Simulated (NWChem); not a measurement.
|  | SMILES | formula | geometry optimised at |
|---|---|---|---|
| A | BOC | CH5BO | PBE0/def2-SVP |
| B | [CH3][Sb]([CH3])[OH] | C2H7OSb | PBE0/def2-SVP |
| C | C[O][AlH2] | CH5AlO | PBE0/def2-SVP |
| D | [CH3][In]([CH3])[OH] | C2H7InO | PBE0/def2-SVP |

Question: Rank by vertical ionisation energy (ΔSCF), lowest first, as NWChem gives it at B3LYP/def2-SVP; def2 core potentials past Kr. Flexible species stand in one conformer each, which need not be the lowest.

Answer: B (8.70 eV), D (9.23 eV), C (10.06 eV), A (11.06 eV)
